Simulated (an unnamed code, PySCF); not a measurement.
Caution: the highest occupied level lies above zero, so the state may not be bound. This triplet is an excited state, 1.95 eV above the relaxed singlet at the level frozen-core CCSD(T)/aug-cc-pVTZ // PBE0-D3(BJ)/def2-TZVPD (unnamed code).

**AlClF, SMILES `[F][Al-][Cl]` (excited triplet) (charge -1, multiplicity 3)**

The numbers are results of PBE0-D3(BJ)/def2-TZVPD in PySCF, not measurements.

```yaml
highest_occupied_spin_orbital: 1.47 eV
total_energy: -802.2943 Ha
cost: about 40 core-seconds (a rough figure)
```

Bonds (Å): F1–Al2 1.703, Al2–Cl3 2.210. Bond angles (°): F1–Al2–Cl3 111.8.
Charge -1, spin multiplicity 3.
